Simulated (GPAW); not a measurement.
# STM contrast on Nb2NO2 MXene monolayer

What would a tunnelling microscope show on Nb2NO2 MXene monolayer?

Calculated with GPAW 26.7.0; GPAW, PAW setups; layer in a repeated cell with vacuum, relaxation of atoms and in-plane cell, in the first sound run; inputs show where later runs differ.

This is a report of a sequence of runs, with most program output left out.

**1. Starting point**

The cell holds 5 atoms: 2 O, 2 Nb and 1 N. Its edges and angles: a = 3.079 Å, b = 3.079 Å, c = 18.798 Å, α = 90.0°, β = 90.0°, γ = 120.0°. Vacuum lies along c.

As a file:

```cif
data_structure
_symmetry_space_group_name_H-M 'P 1'
_symmetry_Int_Tables_number 1
_cell_length_a 3.0791
_cell_length_b 3.0791
_cell_length_c 18.7982
_cell_angle_alpha 90.000
_cell_angle_beta 90.000
_cell_angle_gamma 120.000
_cell_volume 154.34
loop_
_atom_site_label
_atom_site_type_symbol
_atom_site_fract_x
_atom_site_fract_y
_atom_site_fract_z
_atom_site_occupancy
O1 O 0.33333 0.66667 0.37238 1
Nb2 Nb 0.66667 0.33333 0.43537 1
N3 N 0.00000 0.00000 0.50000 1
Nb4 Nb 0.33333 0.66667 0.56463 1
O5 O 0.66667 0.33333 0.62762 1
```

**2. Relaxation**

Forces are removed first; all later runs use this geometry.

Contents of run.py:

```python
import json
import numpy as np
from ase import Atoms
from ase.filters import FrechetCellFilter
from ase.optimize import BFGS
from gpaw import GPAW, PW

slab = Atoms(
    ['O', 'Nb', 'N', 'Nb', 'O'],
    positions=[
        [-0.00000, 1.77771, 7.00000],
        [1.53954, 0.88885, 8.18417],
        [0.00000, 0.00000, 9.39909],
        [-0.00000, 1.77771, 10.61401],
        [1.53954, 0.88885, 11.79818]],
    cell=[[3.07908, 0.0, 0.0], [-1.53954, 2.66656, 0.0], [0.0, 0.0, 18.7982]],
    pbc=[True, True, True])

slab.calc = GPAW(mode=PW(600), xc='PBE', kpts={'size': (12, 12, 1), 'gamma': True},
                 occupations={'name': 'fermi-dirac', 'width': 0.05}, nbands='160%',
                 convergence={'density': 1e-05}, maxiter=200,
                 symmetry={'tolerance': 1e-3}, txt='slab.txt')
result = {}
# The in-plane cell is free; stress needs a cell that repeats along all three vectors
path = []
opt = BFGS(FrechetCellFilter(slab, mask=[1, 1, 0, 0, 0, 1]), maxstep=0.2)
opt.attach(lambda: path.append((slab.get_potential_energy(), slab.positions.tolist(), slab.get_forces().tolist())))
result['relaxed'] = bool(opt.run(fmax=0.02, steps=45))
result['path'] = path
result['cell'] = slab.cell.tolist()
print('in-plane lattice', slab.cell.cellpar().round(4)[[0, 1, 5]])
energy = slab.get_potential_energy()
fermi = slab.calc.get_fermi_level()
v = slab.calc.get_electrostatic_potential().mean((0, 1)) - fermi
n = slab.calc.get_pseudo_density().mean((0, 1))
L = slab.cell[2, 2]
z = np.arange(len(v)) * L / len(v)
low, high = slab.positions[:, 2].min(), slab.positions[:, 2].max()
below, above = np.interp([low - 4.8, high + 4.8], z, v)
slopes = [np.interp(x, z, np.gradient(v, z)) for x in (low - 4.8, high + 4.8)]
eps = np.array([[slab.calc.get_eigenvalues(k, s) for k in range(len(slab.calc.get_ibz_k_points()))]
                for s in range(slab.calc.get_number_of_spins())]) - fermi
top, bottom = eps[eps < 0].max(), eps[eps > 0].min()
dipole = slab.get_dipole_moment()[2]
print(f'energy {energy:.4f} eV, Fermi level {fermi:.4f} eV, dipole {dipole:.5f} e A')
print(f'potential 4.8 A off the faces, from the Fermi level: lower {below:.4f} eV, upper {above:.4f} eV')
print(f'slope of the potential there: lower {slopes[0]:.5f}, upper {slopes[1]:.5f} eV/A')
print(f'nearest levels on the mesh: {top:.4f} and {bottom:.4f} eV')
print('magnetic moment', round(slab.get_magnetic_moment(), 3))
result.update(energy=energy, fermi=fermi, dipole=dipole, below=below, above=above, slopes=slopes, edges=[top, bottom],
              z=z.tolist(), v=v.tolist(), n=n.tolist(), positions=slab.positions.tolist(),
              forces=slab.get_forces(apply_constraint=False).tolist(), moments=slab.get_magnetic_moments().tolist())
json.dump(result, open('result.json', 'w'))
```

On the command line:

```
$ OMP_NUM_THREADS=1 OPENBLAS_NUM_THREADS=1 python run.py
```

Elapsed: 12 min, on 1 thread of Intel Xeon Platinum 8488C (Sapphire Rapids), shared host; peak memory 0.45 GiB.

This step gave:

| Quantity | Value |
| --- | --- |
| dipole along the normal | -2.95e-4 e·Å |
| levels nearest the Fermi level on the mesh | -0.009062, 0.01730 eV from the Fermi level |

The electrostatic potential energy of an electron (without an applied field's), less the Fermi level, planar mean by z:

```tsv
z (Å)	electrostatic potential energy of an electron (without an applied field's), less the Fermi level, planar mean (eV)
0	5.64
1	5.64
2	5.64
3	5.64
4	5.64
5	5.63
6	5.18
7	-9.66
8	-23.2
9	-10.1
10	-12.0
11	-17.6
12	-3.18
13	5.42
14	5.64
15	5.64
16	5.64
17	5.64
18	5.64
```

The pseudo valence density, planar mean oscillates, so the rows of the table below give means over windows of 1.13 Å about each position, cut where the curve ends. Its maxima inside the range that stand out by 2 % of the span (Å: e/Å³): 7.1: 0.944, 8.2: 1.47, 9.4: 0.784, 10.6: 1.47, 11.7: 0.944. Its minima: 7.5: 0.793, 8.9: 0.661, 9.9: 0.661, 11.3: 0.793.

Pseudo valence density, planar mean against z; means over each step:

```tsv
z (Å)	pseudo valence density, planar mean (e/Å³)
3.95	4.3e-5
5.08	0.00237
6.21	0.153
7.34	0.860
8.47	1.04
9.60	0.742
10.73	1.11
11.86	0.650
12.99	0.0350
14.12	5.3e-4
15.25	1.1e-5
```

The relaxation lowered the energy of the cell by 0.159 eV (energies extrapolated to zero smearing; the optimiser's log prints free energies). The largest force left on a free atom is 0.0013 eV/Å.

**3. Plane waves, PBE**

The work function is the vacuum plateau of the electrostatic potential less the Fermi level; a dipole layer lets the two faces have plateaus of their own.

This step: GPAW, PAW setups; slab in vacuum (GPAW 26.7.0).

The cell differs from the one that the last finished run ended in (c 18.798 → 18.587 Å).

Contents of run.py:

```python
import json
import numpy as np
from ase import Atoms
from ase.dft.stm import STM
from gpaw import GPAW, PW

slab = Atoms(
    ['O', 'Nb', 'N', 'Nb', 'O'],
    positions=[
        [0.00000, 1.78490, 7.00000],
        [1.54577, 0.89244, 8.08384],
        [-0.00000, -0.00000, 9.29350],
        [0.00000, 1.78490, 10.50316],
        [1.54577, 0.89244, 11.58699]],
    cell=[[3.09153, -0.0, 0.0], [-1.54577, 2.67734, 0.0], [0.0, 0.0, 18.587]],
    pbc=[True, True, False])

slab.calc = GPAW(mode=PW(500), xc='PBE', kpts={'size': (12, 12, 1), 'gamma': True},
                 occupations={'name': 'fermi-dirac', 'width': 0.05}, nbands='160%',
                 convergence={'density': 1e-05}, maxiter=200,
                 poissonsolver={'dipolelayer': 'xy'},
                 symmetry={'tolerance': 1e-3}, txt='slab.txt')
result = {}
energy = slab.get_potential_energy()
fermi = slab.calc.get_fermi_level()
v = slab.calc.get_electrostatic_potential().mean((0, 1)) - fermi
n = slab.calc.get_pseudo_density().mean((0, 1))
L = slab.cell[2, 2]
z = np.arange(len(v)) * L / len(v)
low, high = slab.positions[:, 2].min(), slab.positions[:, 2].max()
below, above = np.interp([low - 4.8, high + 4.8], z, v)
slopes = [np.interp(x, z, np.gradient(v, z)) for x in (low - 4.8, high + 4.8)]
eps = np.array([[slab.calc.get_eigenvalues(k, s) for k in range(len(slab.calc.get_ibz_k_points()))]
                for s in range(slab.calc.get_number_of_spins())]) - fermi
top, bottom = eps[eps < 0].max(), eps[eps > 0].min()
dipole = slab.get_dipole_moment()[2]
print(f'energy {energy:.4f} eV, Fermi level {fermi:.4f} eV, dipole {dipole:.5f} e A')
print(f'potential 4.8 A off the faces, from the Fermi level: lower {below:.4f} eV, upper {above:.4f} eV')
print(f'slope of the potential there: lower {slopes[0]:.5f}, upper {slopes[1]:.5f} eV/A')
print(f'nearest levels on the mesh: {top:.4f} and {bottom:.4f} eV')
print('magnetic moment', round(slab.get_magnetic_moment(), 3))
result.update(energy=energy, fermi=fermi, dipole=dipole, below=below, above=above, slopes=slopes, edges=[top, bottom],
              z=z.tolist(), v=v.tolist(), n=n.tolist(), positions=slab.positions.tolist(),
              forces=slab.get_forces(apply_constraint=False).tolist(), moments=slab.get_magnetic_moments().tolist())

# Images need the states of the whole zone, up to time reversal
slab.calc = slab.calc.fixed_density(symmetry={'point_group': False}, txt='states.txt', nbands='250%',
                                    convergence={'bands': 'CBM+1.3'})
stm = STM(slab)
result['stm'] = []
for bias in [-1.0, 1.0]:
    height = high + 4.0
    current = stm.get_averaged_current(bias, height)
    x, y, h = stm.scan(bias, current)
    i, f = divmod(height / L * stm.ldos.shape[2], 1)
    I = abs((1 - f) * stm.ldos[:, :, int(i)] + f * stm.ldos[:, :, int(i) + 1])
    print(f'bias {bias} V: mean current at 4.0 A {current:.4e}, corrugation {np.ptp(h):.4f} A')
    result['stm'].append(dict(bias=bias, current=current, h=(h - high).tolist(), I=I.tolist()))
json.dump(result, open('result.json', 'w'))
```

The job ended after 3.5 min (1 thread; peak memory 0.6 GiB).

Numbers from this step:

```
dipole along the normal                    : -4.71e-5 e·Å
levels nearest the Fermi level on the mesh : -0.009905, 0.01548 eV from the Fermi level
upper work function                        : 5.643 eV
lower work function                        : 5.642 eV
corrugation -1                             : 0.2599 Å
corrugation 1                              : 0.4232 Å
```

Electrostatic potential energy of an electron (without an applied field's), less the Fermi level, planar mean against z:

z (Å), electrostatic potential energy of an electron (without an applied field's), less the Fermi level, planar mean (eV) and a bar from the least value:
```
      0.0        5.6 ##############################
      0.5        5.6 ##############################
      1.0        5.6 ##############################
      1.5        5.6 ##############################
      2.0        5.6 ##############################
      2.5        5.6 ##############################
      3.0        5.6 ##############################
      3.5        5.6 ##############################
      4.0        5.6 ##############################
      4.5        5.6 ##############################
      5.0        5.6 ##############################
      5.5        5.5 ##############################
      6.0        5.0 #############################
      6.5        1.3 ##########################
      7.0      -11.8 #############
      7.5      -12.8 ############
      8.0      -24.9 
      8.5      -16.9 ########
      9.0      -10.8 ##############
      9.5      -12.3 #############
     10.0      -14.5 ##########
     10.5      -25.3 
     11.0      -14.7 ##########
     11.5      -12.3 #############
     12.0       -0.4 ########################
     12.5        4.7 #############################
     13.0        5.5 ##############################
     13.5        5.6 ##############################
     14.0        5.6 ##############################
     14.5        5.6 ##############################
     15.0        5.6 ##############################
     15.5        5.6 ##############################
     16.0        5.6 ##############################
     16.5        5.6 ##############################
     17.0        5.6 ##############################
     17.5        5.6 ##############################
     18.0        5.6 ##############################
```

Table of pseudo valence density, planar mean by z:

z (Å), pseudo valence density, planar mean (e/Å³) and a bar:
```
     0.00       0.00 
     0.58       0.00 
     0.97       0.00 
     1.55       0.00 
     1.94       0.00 
     2.52       0.00 
     2.90       0.00 
     3.49       0.00 
     4.07       0.00 
     4.45       0.00 
     5.03       0.00 
     5.42       0.01 
     6.00       0.05 #
     6.39       0.23 #####
     6.97       0.92 ###################
     7.55       0.80 ################
     7.94       1.36 ############################
     8.52       0.84 #################
     8.91       0.69 ##############
     9.49       0.76 ################
     9.87       0.67 ##############
    10.46       1.45 ##############################
    10.84       1.02 #####################
    11.42       0.91 ###################
    12.00       0.45 #########
    12.39       0.11 ##
    12.97       0.01 
    13.36       0.00 
    13.94       0.00 
    14.33       0.00 
    14.91       0.00 
    15.49       0.00 
    15.88       0.00 
    16.46       0.00 
    16.84       0.00 
    17.43       0.00 
    17.81       0.00 
    18.39       0.00
```

Tip height over the top atom over a1 and a2. Sample bias -1 V, constant current at the mean current 4.0 Å over the top atom.

Ten even steps from '_' (3.86 Å) to '@' (4.12 Å):
```
++++******++..____..++******++++
++********++______++********++==
++******++==----==++******++....
******++++++++++++++******______
++++++==++++++++==++++++..____..
==..__--++++++--__..==++..@@..++
______--++++--______**##%%%%##**
______==++==______..@@%%**%%@@..
__..++++++++..__..@@@@====@@@@..
==++******++==**@@@@--::--@@@@**
++********++++##%%==::::==%%##++
**********....%%**==--==**%%....
++****++____@@%%%%@@@@%%%%@@____
++++++..____..##@@@@@@##..____..
++++==..__..++**....**++..__..==
++++++++**++==______==++**++++++
```
Columns: a1 from 0 to 0.938; rows upwards: a2 from 0 to 0.938.

Local density of states summed over the bias window over a1 and a2. Sample bias -1 V, constant height 4.0 Å over the top atom.

Ten even steps from '0' (2.15 × 1e-7 arbitrary) to '9' (3.08 × 1e-7 arbitrary):
```
6689963003699866
5899852025899853
6997752257799622
7987665667897202
6655688655663003
5322585223555455
2002662002688886
0025652004997994
2357753248944984
5687865699303996
6999965894004985
7999735874347853
6886204899998402
5652005898985002
6632235644653223
7656765202567656
```
Columns: a1 from 0 to 0.938; rows upwards: a2 from 0 to 0.938.

Tip height over the top atom over a1 and a2. Sample bias 1 V, constant current at the mean current 4.0 Å over the top atom.

Ten even steps from '_' (3.88 Å) to '@' (4.30 Å):
```
::::::::----::____::----::::::::
::::::--------::--------::::::::
..::--==------------==--::..____
::----------------------::______
==--------------------==::____::
--::--------------::----::__::--
____::--------::______========__
____----------______--++++++--__
__::--------::____--::::::::--__
------==------__--::__@@__::--__
==--------==--==++::@@@@::++==--
::::::::::::::==++::__::++==::::
..::::..______==++::::++==______
::::::______::==------==::______
::::::____::--________--::____::
::::::..::==--______--==::..::::
```
Columns: a1 from 0 to 0.938; rows upwards: a2 from 0 to 0.938.

Local density of states summed over the bias window over a1 and a2. Sample bias 1 V, constant height 4.0 Å over the top atom.

Ten even steps from '_' (1.39 × 1e-7 arbitrary) to '@' (2.37 × 1e-7 arbitrary):
```
==****++##%%++====**%%##++****==
++**++**%%##**++**##%%**++**++++
==++**%%%%##****##%%%%**++==++++
++##%%%%##**##**##%%%%##++==--==
%%%%####**%%%%**####%%%%++----++
##++****##%%##******####++==++##
====++********++====++########++
--==**######**==--++**%%@@%%**++
==**##%%%%##**==++**++++++++**++
##%%%%%%%%%%##++**++::__::++**++
%%##****##%%####%%++____++%%####
++++++++++++++##@@++::++@@##++++
==****====--==##%%++++%%##==--==
++**++++----++##******##++----++
====++++==++##++++++++##++==++++
::==++==++%%##==--==##%%++==++==
```
Columns: a1 from 0 to 0.938; rows upwards: a2 from 0 to 0.938.

Force by atom:

```tsv
atom	x (eV/Å)	y (eV/Å)	z (eV/Å)	size
O1	0.0000	0.0000	-0.0803	0.0803
Nb2	0.0000	0.0000	-0.0108	0.0108
N3	0.0000	0.0000	0.0000	0.0000
Nb4	0.0000	0.0000	0.0108	0.0108
O5	0.0000	0.0000	0.0803	0.0803
```

The potential is flat to 2.4e-4 eV/Å where it is read, so the vacuum is wide enough.

**4. A changed run**

One more run, with changed settings.

Changes to run.py since step 3:

```diff
@@ -3,3 +3,2 @@
 from ase import Atoms
-from ase.dft.stm import STM
 from gpaw import GPAW, PW
@@ -17,5 +16,5 @@
 
-slab.calc = GPAW(mode=PW(500), xc='PBE', kpts={'size': (12, 12, 1), 'gamma': True},
+slab.calc = GPAW(mode=PW(500), xc='pbe96', kpts={'size': (12, 12, 1), 'gamma': True},
                  occupations={'name': 'fermi-dirac', 'width': 0.05}, nbands='160%',
-                 convergence={'density': 1e-05}, maxiter=200,
+                 convergence={'density': 1e-05}, maxiter=100,
                  poissonsolver={'dipolelayer': 'xy'},
@@ -44,16 +43,2 @@
               forces=slab.get_forces(apply_constraint=False).tolist(), moments=slab.get_magnetic_moments().tolist())
-
-# Images need the states of the whole zone, up to time reversal
-slab.calc = slab.calc.fixed_density(symmetry={'point_group': False}, txt='states.txt', nbands='250%',
-                                    convergence={'bands': 'CBM+1.3'})
-stm = STM(slab)
-result['stm'] = []
-for bias in [-1.0, 1.0]:
-    height = high + 4.0
-    current = stm.get_averaged_current(bias, height)
-    x, y, h = stm.scan(bias, current)
-    i, f = divmod(height / L * stm.ldos.shape[2], 1)
-    I = abs((1 - f) * stm.ldos[:, :, int(i)] + f * stm.ldos[:, :, int(i) + 1])
-    print(f'bias {bias} V: mean current at 4.0 A {current:.4e}, corrugation {np.ptp(h):.4f} A')
-    result['stm'].append(dict(bias=bias, current=current, h=(h - high).tolist(), I=I.tolist()))
 json.dump(result, open('result.json', 'w'))
```

Run time: 0.93 s. Hardware: 1 thread; peak memory 0.1 GiB.

The run ended with an error.

The program's message: “NameError: Unknown functional: pbe96.”

The change that led to it: xc = "pbe96".

**5. Summary of results**

```yaml
work_function_both_faces: 5.64 eV
dipole_along_the_normal: -4.7e-5 e Å, near the numerical noise
corrugation_at_minus_1_v: 0.260 Å as printed, 0.071 Å or less without short-wave noise
corrugation_at_1_v: 0.423 Å as printed, 0.081 Å or less without short-wave noise
```

**Reading.** At -1 V and 1 V GPAW's map carries short-wave noise, which can't be real at this height: without waves under 1.5 Å it spans 0.071 Å against 0.26 Å printed and 0.081 Å against 0.42 Å printed. The reading below uses the filtered value, which may still be too high. The tip height varies by 0.071 to 0.081 Å over the cell, much the same at every bias tried. Negative sample bias images filled states, positive bias empty ones. The images are of Tersoff-Hamann type: an s-wave tip, no tip-sample forces, heights closer than in a microscope. The cell holds an odd number of electrons, so without spin polarisation it must come out metallic and without a moment, whatever its true state. The layer's cell and atoms come from the relaxation; spin-orbit coupling and temperature are left out.

[Logs are printed without paths, hosts, clocks, repeated set-up lines and the standing remarks that a program may print on its own settings, such as how far it seeks lower states.]

[Hosts, paths, dates, database ids (printed as entryN), source tags and the programs' standing remarks are cut or masked in the printed files.]
